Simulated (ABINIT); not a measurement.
Worked example: self-consistent single point of HfO2 (P4_2/nmc, 6 atoms in the cell) in ABINIT.

Level of theory: PBEsol, norm-conserving pseudopotentials (PseudoDojo nc-sr-04 PBEsol standard) (plane waves; ABINIT).

```yaml
crystal:
  lattice:
    - [3.53347, 0.00000, 0.00000]
    - [0.00000, 3.53347, 0.00000]
    - [0.00000, 0.00000, 5.13617]
  atoms:
    - { symbol: Hf, position: [0.50000, 0.50000, 0.50000] }
    - { symbol: Hf, position: [0.00000, 0.00000, 0.00000] }
    - { symbol: O, position: [0.00000, 0.50000, 0.69721] }
    - { symbol: O, position: [0.00000, 0.50000, 0.19721] }
    - { symbol: O, position: [0.50000, 0.00000, 0.80279] }
    - { symbol: O, position: [0.50000, 0.00000, 0.30279] }
```

Reference input (self-consistent single point, DFT, PBE, plane waves, norm-conserving pseudopotentials (PseudoDojo nc-sr-05 PBE standard)): pseudos = [Hf.upf, O.upf]; ecut = 42 Ha; occopt = 3; tsmear = 0.00036749 Ha; ngkpt = 8 8 5; nshiftk = 1; shiftk = 0 0 0; potentials = PseudoDojo nc-sr-05 PBE standard; nband = 31; kptopt = 1; nstep = 50; tolvrs = 1e-12. This run's input differs from it in these lines:

```diff
@@ -1,2 +1,2 @@
-# HfO2, PseudoDojo nc-sr-05 PBE standard
+# HfO2, PseudoDojo nc-sr-04 PBEsol standard
 pp_dirpath "./"
```

Its files differ too (potentials: PseudoDojo nc-sr-05 PBE standard → PseudoDojo nc-sr-04 PBEsol standard).

The program printed (abridged):

```
--- !BeginCycle
solver: {iscf: 7, nstep: 50, nline: 4, wfoptalg: 0, }
tolerances: {tolvrs: 1.00E-12, }
...

     iter   Etot(hartree)      deltaE(h)  residm     vres2
 ETOT  1  -178.57851471825    -1.786E+02 1.506E-01 1.701E+03
 ETOT  2  -178.19900876235     3.795E-01 3.507E-02 2.870E+03
 ETOT  3  -179.15571059086    -9.567E-01 1.061E-02 3.282E+01
 ETOT  4  -179.16477663466    -9.066E-03 5.942E-03 2.153E+00
 ETOT  5  -179.16522409607    -4.475E-04 1.363E-03 8.093E-02
   [... 3 lines left out ...]
 ETOT  9  -179.16525455383    -4.842E-10 8.448E-04 4.082E-07
 ETOT 10  -179.16525455390    -7.105E-11 9.583E-04 4.857E-09
 ETOT 11  -179.16525455390     1.421E-13 1.385E-03 1.299E-11
 ETOT 12  -179.16525455390     9.379E-13 1.255E-03 1.693E-13
 At SCF step   12       vres2   =  1.69E-13 < tolvrs=  1.00E-12 =>converged.

 Cartesian components of stress tensor (hartree/bohr^3)
  sigma(1 1)= -1.51642642E-04  sigma(3 2)=  0.00000000E+00
  sigma(2 2)= -1.51642642E-04  sigma(3 1)=  0.00000000E+00
  sigma(3 3)= -1.16828336E-04  sigma(2 1)=  0.00000000E+00

 ----iterations are completed or convergence reached----

 reduced coordinates (array xred) for    6 atoms
       0.499999998908      0.499999998908      0.499999998907
      -0.000000001092     -0.000000001092     -0.000000001093
      -0.000000001092      0.499999998908      0.697209999140
      -0.000000001092      0.499999998908      0.197209999140
       0.499999998908     -0.000000001092      0.802789998673
       0.499999998908     -0.000000001092      0.302789998673
 cartesian forces (eV/Angstrom) at end:
   [... lines left out ...]
 Fermi (or HOMO) energy (eV) =   8.86315   Average Vxc (eV)= -12.52859
   [... lines left out ...]
total_energy        : -1.79165254553899E+02
total_energy_eV     : -4.87533451604077E+03
band_energy         : -1.54198374440324E+01
...

-Cartesian components of stress tensor (GPa)         [Pressure=  4.1201E+00 GPa]
- sigma(1 1)= -4.46147980E+00  sigma(3 2)=  0.00000000E+00
- sigma(2 2)= -4.46147980E+00  sigma(3 1)=  0.00000000E+00
- sigma(3 3)= -3.43720774E+00  sigma(2 1)=  0.00000000E+00

 Calculation completed.
```

The run converged in 12 iterations. Against the reference run the pressure goes from 13.17 to 4.12 GPa, the largest force goes from 0.181 to 0.117 eV/Å and the gap on the mesh goes from 4.895 to 4.771 eV.

The starting cell comes from a database of computed structures (which also holds hypothetical and non-ambient phases and stackings), without a prior relaxation at this level. Its lattice was rescaled by a random factor within 2.5 % of one. Spin-orbit coupling is off. With a pressure of about 4 GPa the cell is away from its equilibrium volume at this level.

Cost on one core of a shared machine: roughly 5 min.
